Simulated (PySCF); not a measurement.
Gas-phase reaction: 3 GaF3 + 2 N → 3 GaF + 2 NF3

Energies from PySCF (xtb for GFN2), thermal terms from the rigid-rotor harmonic-oscillator model, ideal gas at 1 bar. † marks an energy on the PBE0/def2-TZVP geometry and frequencies; other levels use their own. MP2 freezes the core. Open shells (unrestricted): N (multiplicity 4); the rest are closed-shell singlets. GFN2 has no spin-polarisation term. Ga: all electrons, no relativistic terms. MP2 isn't extrapolated to the basis-set limit; its ΔH°(298 K) is 1018.6 kJ in def2-SVP and 935.0 kJ in def2-TZVPP. The harmonic model lacks anharmonicity and excited electronic states, which grow with temperature; levels with a mode under 35 cm⁻¹ are left out.

| level | ΔE electronic, kJ | ΔH°(298 K), kJ | ΔS°(298 K), J/K | ΔG°(1800 K), kJ |
|---|---|---|---|---|
| GFN2-xTB | -496 | -483 | -20 | -398 |
| HF/def2-TZVP† | 1386 | 1396 | 18 | 1408 |
| MP2/def2-SVP† | 1008 | 1019 | 18 | 1030 |
| PBE0/def2-QZVP† | 646 | 656 | 18 | 668 |
| LDA/def2-TZVP† | 323 | 333 | 18 | 344 |
| ωB97X-V/def2-TZVP† | 675 | 686 | 18 | 697 |
ΔH° is lowest at GFN2-xTB and highest at HF/def2-TZVP†. No reference value is set beside these.
